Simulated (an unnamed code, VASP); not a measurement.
# Cross-check of SnTe2 between VASP and the unnamed code, part 2 of 2

Aim: how closely do two programs agree when they are given the same cell, functional and k mesh? Of the first pair: The structure shown is the start of the unnamed-code relaxation below; VASP solves that cell, so the two are compared at the walk's first step.

VASP 6.6.1 and the unnamed code.

So far. Step 3 (VASP: single point, PBE, start cell, pair 1): The run ends at a pressure of 0.15 GPa, with forces up to 0.042 eV/Å.

**6. VASP: single point, PBE, relaxed atoms in a fixed cell, pair 2**

Level of this step: PBE; plane waves and PAW (Sn_d, Te) (VASP).

The same cell, functional, mesh and smearing now go to VASP, with its own data sets.

Contents of INCAR:

```
SYSTEM = SnTe2
PREC = Accurate
ENCUT = 400
EDIFF = 1E-06
NELM = 120
ISMEAR = 1
SIGMA = 0.2
LREAL = .FALSE.
ALGO = Normal
GGA = PE
NBANDS = 19
LORBIT = 11
LWAVE = .FALSE.
LCHARG = .FALSE.
ISIF = 2
LDIPOL = .TRUE.
IDIPOL = 3
DIPOL = 0.5 0.5 0.309
LVHAR = .TRUE.
LASPH = .TRUE.
GGA_COMPAT = .FALSE.
NELMDL = -8
KPAR = 2
```

Contents of POSCAR:

```
SnTe2
1.0
    3.7261387978      0.0000000000      0.0000000000
   -1.8630693989      3.2927865887      0.0000000000
    0.0000000000      0.0000000000     32.4109654800
Sn Te
1 2
Direct
    0.3360689703      0.6721379405      0.3085375537
    0.6652988482      0.3305976964      0.3752971766
    0.6652988482      0.3305976964      0.2417779309
```

Contents of KPOINTS:

```
Automatic mesh
0
Gamma
12 12 1
0 0 0
```

The projector-augmented-wave data sets are Sn_d and Te (PBE family, release 64).

The run is started by

```console
$ mpirun -np 2 vasp_std
```

Numbers of over 12 decimals in the logs are rounded to 6 here.

Log:

```text
[... set-up lines as in an earlier step ...]
 entering main loop
       N       E                     dE             d eps       ncg     rms          rms(c)
DAV:   1     0.148524091255E+03    0.14852E+03   -0.91387E+03  1986   0.825E+02
DAV:   2     0.395259106165E+01   -0.14457E+03   -0.14133E+03  2174   0.200E+02
DAV:   3    -0.938834073583E+01   -0.13341E+02   -0.13238E+02  2074   0.723E+01
DAV:   4    -0.983761726344E+01   -0.44928E+00   -0.44818E+00  2401   0.152E+01
[...]
DAV:  21    -0.979552669603E+01   -0.26828E-05   -0.18386E-08  1464   0.569E-04    0.660E-04
DAV:  22    -0.979552963064E+01   -0.29346E-05   -0.83447E-08  1538   0.877E-04    0.940E-04
DAV:  23    -0.979553027337E+01   -0.64273E-06   -0.40998E-09  1415   0.298E-04
   1 F= -.97955303E+01 E0= -.97970260E+01  d E =0.448709E-02
```

OUTCAR, selected parts (step 6):

```text
  Total        0.3603532      0.5192223      0.0010096      0.0000000      0.0000000      0.0000000
  in kB        1.4518587      2.0919403      0.0040676      0.0000000      0.0000000      0.0000000
  external PRESSURE =       1.1826222 kB  Pullay stress =       0.0000000 kB

 POSITION                                       TOTAL-FORCE (eV/Angst)
 -----------------------------------------------------------------------------------
      0.00000      2.21321     10.00000         0.000000     -0.000306      0.000000
      1.86307      1.08859     12.16374         0.000000      0.000153      0.005466
      1.86307      1.08859      7.83626         0.000000      0.000153     -0.005466
 -----------------------------------------------------------------------------------
    total drift:                                0.000059     -0.000404     -0.000202

  FREE ENERGIE OF THE ION-ELECTRON SYSTEM (eV)
  ---------------------------------------------------
  free  energy   TOTEN  =        -9.7955302734 eV

  energy  without entropy=       -9.8000173602  energy(sigma->0) =       -9.79702597

[... 2 parts as in an earlier step ...]

[... 1 further part left out ...]
[key lines of the parts left out:]
E-fermi :  -2.3289
```

The run ends at a pressure of 0.12 GPa, with forces up to 0.0055 eV/Å.

**7. Differences**

What differs besides the data sets and the points named for the pairs above, as far as they apply: the data sets hold 46 valence electrons in the unnamed code (on its PAW soft_1 files) and 26 in VASP. Total energies have different zeros and are not compared.

The largest component of a force difference here is 5 meV/Å. Where the cell holds vacuum, a pressure given here is an average over it and none of the material.

**8. The unnamed code: relaxation, PBE**

The two programs are compared at the cell with which this relaxation starts, whose forces are those of its first step.

The structure compared here is the start of the unnamed-code relaxation; VASP solves that cell, so the two are compared at the walk's first step.

Contents of input.yaml:

```yaml
crystal:
  lattice:
    - [3.8021824467, 0.0, 0.0]
    - [-1.9010912234, 3.2269308569, 0.0]
    - [0.0, 0.0, 32.41096548]
  atoms:
    - { symbol: Sn, position: [0.3319402351, 0.6638804702, 0.3085375537] }
    - { symbol: Te, position: [0.6673632158, 0.3347264315, 0.3751110418] }
    - { symbol: Te, position: [0.6673632158, 0.3347264315, 0.2419640656] }
  periodic: [true, true, false]
kpoints:
  mp_grid: { grid: [12, 12, 1] }
hamiltonian:
  xc: pbe
  pseudopotentials: { kind: paw, paw: { folder: soft_1 } }
scf:
  occupations: { method: methfessel_paxton, width: 0.2 }
output:
  forces: true
  stress: true
  eigenvalues: true
relax:
  adjacent_minimum: "off"
  f_tol: 0.001
  max_steps: 60
```

The run is started by

```console
$ dft run input.yaml --threads 4 --pin off --max-ram 16384MiB --backend cpu --events-out ev --progress --plain --runs-dir out
```

Log:

```text
[...]
Crystal: 3 atoms, lattice volume = 397.662 Å³
Basis set: ecut = 420 eV, 7817 PW (Γ), exchange–correlation on 54×54×450 points (8 copies of the dense FFT grid, shifted against one another)
Bands: 28, of which v1, the nominal top of the filled ones, is band 23 counted from 1 (22 counted from 0)
Symmetry: 4 space group operations
[...]
F+E_penalty+E_count = -19984.06517924 eV   max|allowed force component| = 4.424e-5 eV/Å
  cell:  # Å, volume = 397.6624 Å³
    - [3.8021824467, 2.945666797597964e-11, 0.0]
    - [-1.901091223375, 3.226931, 0.0]
    - [0.0, 0.0, 32.41096548]
  atoms:
    - { symbol: Sn, position: [0.330624, 0.661248, 0.3085375537] }
    - { symbol: Te, position: [0.668021, 0.336043, 0.375294] }
    - { symbol: Te, position: [0.668021, 0.336043, 0.241781] }
[key lines of the parts left out:]
SCF converged after 4 iterations
Free energy (F): -19984.065179 eV
Fermi energy:    -4.952538 eV
P = ½ c Tr σ = 0.6092 N/m
```

Run time: 59 s. Hardware: 4 threads of Arm Neoverse V1, shared host; peak memory 0.92 GiB.

**9. VASP: single point, PBE, start cell, pair 3**

The same cell, functional, mesh and smearing now go to VASP, with its own data sets.

INCAR is that of step 6.

Contents of POSCAR:

```
SnTe2
1.0
    3.8021824467      0.0000000000      0.0000000000
   -1.9010912234      3.2269308569      0.0000000000
    0.0000000000      0.0000000000     32.4109654800
Sn Te
1 2
Direct
    0.3319401771      0.6638803541      0.3085375536
    0.6673632080      0.3347264159      0.3751110410
    0.6673632080      0.3347264159      0.2419640663
```

KPOINTS is that of step 6.

The run is started by

```console
$ mpirun -np 2 vasp_std
```

Log:

```text
[... set-up lines as in an earlier step ...]
 entering main loop
       N       E                     dE             d eps       ncg     rms          rms(c)
DAV:   1     0.148408766281E+03    0.14841E+03   -0.90939E+03  1978   0.826E+02
DAV:   2     0.363781072138E+01   -0.14477E+03   -0.14129E+03  2188   0.201E+02
DAV:   3    -0.938339137722E+01   -0.13021E+02   -0.12968E+02  2081   0.713E+01
DAV:   4    -0.983665453721E+01   -0.45326E+00   -0.45241E+00  2390   0.152E+01
[...]
DAV:  21    -0.979529997941E+01   -0.27388E-05   -0.18724E-08  1452   0.571E-04    0.609E-04
DAV:  22    -0.979530285063E+01   -0.28712E-05   -0.81002E-08  1525   0.882E-04    0.903E-04
DAV:  23    -0.979530348941E+01   -0.63879E-06   -0.40078E-09  1406   0.295E-04
   1 F= -.97953035E+01 E0= -.97969058E+01  d E =0.480706E-02
```

Hardware: 2 MPI ranks of Intel Xeon Platinum 8488C (Sapphire Rapids), shared host.

OUTCAR, selected parts (step 9):

```text
  Total        0.5609090      0.4056626      0.1454340     -0.0000000      0.0000000      0.0000000
  in kB        2.2598960      1.6344097      0.5859517     -0.0000000      0.0000000      0.0000000
  external PRESSURE =       1.4934192 kB  Pullay stress =       0.0000000 kB

 POSITION                                       TOTAL-FORCE (eV/Angst)
 -----------------------------------------------------------------------------------
      0.00000      2.14230     10.00000         0.000000     -0.029264      0.000000
      1.90109      1.08014     12.15771        -0.000000      0.014632      0.038890
      1.90109      1.08014      7.84229        -0.000000      0.014632     -0.038890
 -----------------------------------------------------------------------------------
    total drift:                                0.000058      0.000267     -0.000177

  FREE ENERGIE OF THE ION-ELECTRON SYSTEM (eV)
  ---------------------------------------------------
  free  energy   TOTEN  =        -9.7953034894 eV

  energy  without entropy=       -9.8001105542  energy(sigma->0) =       -9.79690584

[... 1 part as in an earlier step ...]

[... 2 further parts left out ...]
[key lines of the parts left out:]
E-fermi :  -2.3323
```

The run ends at a pressure of 0.15 GPa, with forces up to 0.042 eV/Å.

**10. Side by side**

What differs besides the data sets and the points named for the pairs above, as far as they apply: the data sets hold 46 valence electrons in the unnamed code (on its PAW soft_1 files) and 26 in VASP. Total energies have different zeros and are not compared.

Forces (eV/Å; atoms numbered as in POSCAR):

| atom | unnamed code x, y, z | VASP x, y, z |
| --- | --- | --- |
| Sn1 | 0.000, -0.030, 0.000 | 0.000, -0.029, 0.000 |
| Te2 | 0.000, 0.015, 0.033 | 0.000, 0.015, 0.039 |
| Te3 | 0.000, 0.015, -0.033 | 0.000, 0.015, -0.039 |

The forces differ by 2.7 meV/Å r.m.s., which is 12.3 % of the r.m.s. force of 0.022 eV/Å (both taken over all components). Where the cell holds vacuum, a pressure given here is an average over it and none of the material.

**11. What came out**

```json
{
 "r.m.s. force difference (single point, PBE, start cell, pair 1)": "2.7 meV/Å",
 "r.m.s. force difference (single point, PBE, relaxed atoms in a fixed cell, pair 2)": "2.6 meV/Å",
 "r.m.s. force difference (single point, PBE, start cell, pair 3)": "2.7 meV/Å"
}
```

What this shows: The r.m.s. force difference is 2.7 meV/Å (single point, PBE, start cell, pair 1), within the 12 meV/Å picked in this series as the mark of a large difference. The data sets hold unlike numbers of valence electrons (46 in the unnamed code and 26 in VASP), so part of the differences may come from the potentials. 9 further pairs of this series are not shown here. How closely two codes agree says nothing of how well the functional describes the real material.

[Lines on the potential files, build, host, timing and source positions are cut from VASP's logs without a mark.]

[Logs are printed without paths, hosts, clocks, repeated set-up lines and the standing remarks that a program may print on its own settings, such as how far it seeks lower states.]

[Hosts, paths, dates, database ids (printed as entryN), source tags and the programs' standing remarks are cut or masked in the printed files.]

[VASP runs that did not converge can be left out without a line of their own.]
